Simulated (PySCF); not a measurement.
Gas-phase reaction: 2 SiH2F2 + Si = 2 SiH2 + SiF4

Computed with PySCF and rigid-rotor harmonic-oscillator thermochemistry at 1 bar. Table values come from the NASA 1993 polynomials. After a fit of one offset per element over all species, the range-separated, M06-2X, PBE0/def2-QZVP and CCSD(T)/def2-TZVPP enthalpies, where run, lie to one side of the table for SiH2F2 (+16 kJ/mol): a fault of the table's entry, another state or a shared error of the levels is possible; this was not checked at source. † marks an energy on the PBE0/def2-TZVP geometry and frequencies; other levels use their own. MP2 and CCSD(T) freeze the core. 6-31G* has spherical d functions here. Open shells (unrestricted): Si (multiplicity 3, electronic degeneracy 9); the rest are closed-shell singlets. Spin-orbit splitting is ignored; it lowers the true energy and changes the entropy of Si. B3LYP is the form with VWN-RPA correlation. MP2 isn't extrapolated to the basis-set limit; its ΔH°(298 K) is 62.3 kJ in def2-SVP and 52.2 kJ in def2-TZVPP. CCSD(T) isn't extrapolated to the basis-set limit; its ΔH°(298 K) is 38.4 kJ in def2-SVP and 26.1 kJ in def2-TZVPP. The harmonic model lacks anharmonicity and excited electronic states, which grow with temperature; levels with a mode under 35 cm⁻¹ are left out. The table's entry may be an old estimate for SiH2F2, SiH2 (not checked at source).

```tsv
level	ΔH°(298 K), kJ	minus table	ΔG°(1400 K), kJ
table	7.3	-	-12.8
B3LYP/6-31G*	23.6	16.3	11.6
B3LYP/def2-TZVP†	27.2	19.9	17.5
BLYP/def2-TZVP†	21.1	13.8	11.4
CCSD(T)/def2-SVP†	38.4	31.1	28.7
M06-2X/def2-TZVP†	13.3	6.0	3.6
MP2/def2-SVP†	62.3	55.0	52.6
PBE0/def2-QZVP†	39.6	32.3	29.9
ωB97M-V/def2-TZVP†	9.7	2.4	-0.0
ωB97X-V/def2-TZVP†	28.4	21.1	18.7
```
